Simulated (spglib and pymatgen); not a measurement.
An unreduced description of a crystal follows.

```cif
data_Ba4Bi3LiO12
_chemical_formula_sum 'Ba4 Bi3 Li1 O12'
_space_group_name_H-M_alt 'P 1'
_space_group_IT_number 1
_cell_length_a 14.32388
_cell_length_b 8.63762
_cell_length_c 12.21544
_cell_angle_alpha 45.000
_cell_angle_beta 31.482
_cell_angle_gamma 25.239
loop_
_space_group_symop_operation_xyz
  'x, y, z'
loop_
_atom_site_label
_atom_site_type_symbol
_atom_site_fract_x
_atom_site_fract_y
_atom_site_fract_z
_atom_site_occupancy
Ba1 Ba 0.86118 0.77393 0.38328 1
Ba2 Ba 0.86118 0.27393 0.88328 1
Ba3 Ba 0.86118 0.77393 0.88328 1
Ba4 Ba 0.86118 0.27393 0.38328 1
Bi1 Bi 0.36118 0.77393 0.38328 1
Bi2 Bi 0.36118 0.77393 0.88328 1
Bi3 Bi 0.36118 0.27393 0.88328 1
Li1 Li 0.36118 0.27393 0.38328 1
O1 O 0.86118 0.27393 0.63328 1
O2 O 0.36118 0.53507 0.12214 1
O3 O 0.36118 0.01279 0.64442 1
O4 O 0.36118 0.52393 0.63328 1
O5 O 0.36118 0.53507 0.38328 1
O6 O 0.36118 0.02393 0.13328 1
O7 O 0.83890 0.79621 0.64442 1
O8 O 0.36118 0.52393 0.88328 1
O9 O 0.36118 0.01279 0.38328 1
O10 O 0.36118 0.02393 0.88328 1
O11 O 0.86118 0.27393 0.13328 1
O12 O 0.88346 0.75165 0.12214 1
```

Find the space group, the conventional cell and the occupied Wyckoff positions.

Cubic, point group m-3m, Pearson symbol cI40; the primitive cell holds 20 atoms. Sites, in one of the equivalent choices of origin:

Space group Im-3m (No. 229); a = b = c = 8.6376 Å, α = β = γ = 90.00°

| atom | site | symmetry | x | y | z |
|---|---|---|---|---|---|
| Ba | 8c | .-3m | 0.2500 | 0.2500 | 0.2500 |
| Li | 2a | m-3m | 0.0000 | 0.0000 | 0.0000 |
| Bi | 6b | 4/mm.m | 0.0000 | 0.0000 | 0.5000 |
| O | 12e | 4m.m | 0.0000 | 0.0000 | 0.2611 |
| O | 12d | -4m.2 | 0.0000 | 0.2500 | 0.5000 |

Coordinates from mp-1214461 of the Materials Project (computed, not measured). (spglib and pymatgen; tolerance 0.01 Å.)
